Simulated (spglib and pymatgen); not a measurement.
**Na5Cu3(AsO4)4 in P-1**

```cif
data_As4Cu3Na5O16
_chemical_formula_sum 'Na5 Cu3 As4 O16'
_space_group_name_H-M_alt 'P-1'
_space_group_IT_number 2
_space_group_name_Hall '-P 1'
_cell_length_a 5.36158
_cell_length_b 8.69749
_cell_length_c 9.46828
_cell_angle_alpha 63.201
_cell_angle_beta 89.134
_cell_angle_gamma 74.653
loop_
_atom_site_label
_atom_site_type_symbol
_atom_site_symmetry_multiplicity
_atom_site_Wyckoff_symbol
_atom_site_fract_x
_atom_site_fract_y
_atom_site_fract_z
_atom_site_occupancy
Na1 Na 1 f 0.50000 0.00000 0.50000 1
Na2 Na 2 i 0.20580 0.54500 0.24010 1
Na3 Na 2 i 0.84230 0.35570 0.13700 1
Cu1 Cu 1 a 0.00000 0.00000 0.00000 1
Cu2 Cu 2 i 0.34010 0.25270 0.70980 1
As1 As 2 i 0.43880 0.17650 0.07270 1
As2 As 2 i 0.23780 0.69250 0.52060 1
O1 O 2 i 0.24660 0.16010 0.93020 1
O2 O 2 i 0.52530 0.01200 0.74700 1
O3 O 2 i 0.73350 0.20210 0.00030 1
O4 O 2 i 0.28430 0.36180 0.09380 1
O5 O 2 i 0.42680 0.33150 0.49740 1
O6 O 2 i 0.23150 0.48860 0.69060 1
O7 O 2 i 0.07750 0.74070 0.34660 1
O8 O 2 i 0.85460 0.16640 0.39760 1
```

Problem. Decompose the zone-centre vibrations into irreducible representations and say which are IR or Raman active.

Solution. Point group -1, 28 atoms in the primitive cell, 84 modes. Γ = 39Ag + 45Au. Acoustic: 3Au. IR active: 42Au. Raman active: 39Ag. Silent: none. (Labels as in phonopy's character tables, standard setting.)

The structure is the DFT-relaxed one (GGA, GGA+U or r2SCAN) of Materials Project entry mp-1193279. By spglib and pymatgen, symprec 0.01 Å.
